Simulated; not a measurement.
A self-consistent single point of MgSe (Fm-3m, 2 atoms in the cell) with the unnamed code.

Computed with PBE0, default PAW files made with PBE (plane waves; the unnamed code).

```
CELL_PARAMETERS angstrom
      0.00000     2.76708     2.76708
      2.76708     0.00000     2.76708
      2.76708     2.76708     0.00000
ATOMIC_POSITIONS crystal
  Mg 0.00000 0.00000 0.00000
  Se 0.50000 0.50000 0.50000
```

Reference input (self-consistent single point, DFT, HSE06, plane waves, default PAW files made with PBE): basis.ecutwfc = 420 eV; kpoints.mp_grid.grid = 5 5 5; hamiltonian.xc = hse06; hamiltonian.pseudopotentials = {kind: paw} (the program's default PAW files); scf.occupations.method = fermi_dirac; scf.occupations.width = 0.05 eV. This run's input differs from it in these lines:

Input for the unnamed code:
```diff
@@ -13,3 +13,3 @@
 hamiltonian:
-  xc: hse06
+  xc: pbe0
   pseudopotentials: { kind: paw }
```

Output (repeated stretches shortened):

```
   [... inner SCF lines left out ...]
SCF 1 stopped early in 2 iterations: F = -7395.344381 eV  dr2 = 1.12e-5
Functional: x = 0.75 pbe(κ = 0.804, μ = 0.2195149727645171) + 0.25 exact, c = pbe(β = 0.06672455060314922)
Exchange kernel: α = 0.2500, full range, Wigner–Seitz truncation, v(0) = 10533.7009 eV·Å³, q-mesh 5×5×5, nearest image of the exchange supercell L = 19.57 Å, …
SCF 2 stopped early in 6 iterations: F = -7397.441624 eV  dr2 = 1.98e-6
hybrid outer 1: dexx = +5.997e-3 eV, tail = 7.10e-5 eV
Exchange kernel: α = 0.2500, full range, Wigner–Seitz truncation, v(0) = 10533.7009 eV·Å³, q-mesh 5×5×5, nearest image of the exchange supercell L = 19.57 Å, …
SCF 3 converged in 4 iterations: F = -7397.441746 eV  dr2 = 7.93e-9
hybrid outer 2: dexx = +4.014e-7 eV, tail = 4.72e-8 eV, Δε = 3.59e-3 eV (about 2.15e-4 eV left of the loop's levels)
hybrid SCF converged: 2 outer / 10 inner (+2 warm-up), last move |dexx| = 4.01e-7 eV, tail = 4.72e-8 eV
Stability not checked (fock_operator)
Free energy (F): -7397.441746 eV
Frozen-core exchange: fock
Internal energy: -7397.441746 eV  (E = F + TS)
E sigma→0 (E₀):  -7397.441746 eV
Fermi energy:    8.106288 eV
--- Forces (eV/Å), atoms counted from 1 ---
  atom   1  Mg     0.00000000     0.00000000     0.00000000
  atom   2  Se    -0.00000000    -0.00000000     0.00000000
--- Stress (GPa, compression-positive) ---
       -2.195802      -0.000000       0.000000
       -0.000000      -2.195802       0.000000
        0.000000       0.000000      -2.195802
  P = ⅓ Tr σ = -2.1958 GPa (-21.958 kbar)
  The stress holds the Pulay correction. Without it, at fixed plane waves, as pw.x and ABINIT print it: P = -2.2089 GPa
```

The run converged, with 12 iterations in all over 3 SCF loops. Against the reference run the pressure hardly changes (-2.21 to -2.20 GPa) and the gap on the mesh goes from 3.012 to 3.712 eV.

The starting cell comes from a database of computed structures (which also holds hypothetical and non-ambient phases and stackings), without a prior relaxation at this level. Its lattice was rescaled by a random factor within 2.5 % of one. The unnamed code's pressure includes its estimate of the finite-basis (Pulay) stress.
